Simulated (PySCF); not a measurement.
Isomers of C2H6N2O. Gas-phase values, no solvent. One relaxed conformer stands for each flexible species; it need not be the lowest. Strings in code marks are SMILES.

Computed with r2SCAN-D4/def2-TZVP (PySCF). All candidates: neutral, multiplicity 1. Excitations are Tamm–Dancoff values on a coarser integration grid. The basis has no diffuse functions, so Rydberg states are missing or too high.

| Item | Result |
|---|---|
| HOMO | -6.16 eV |
| HOMO–LUMO gap | 5.89 eV |
| S1 excitation (TDA) | 6.16 eV |

### Question
Which member has these values?
A) `C/N=C(/N)O`
B) `[H]/N=C(\N)OC`
C) `NC/N=C\O`
D) `C/N=C(\N)O`

### Answer
C, `NC/N=C\O`. The others give `C/N=C(\N)O`: -5.68 eV, 6.38 eV, 6.48 eV; `[H]/N=C(\N)OC`: -5.98 eV, 6.68 eV, 6.82 eV; `C/N=C(/N)O`: -5.62 eV, 6.22 eV, 6.30 eV
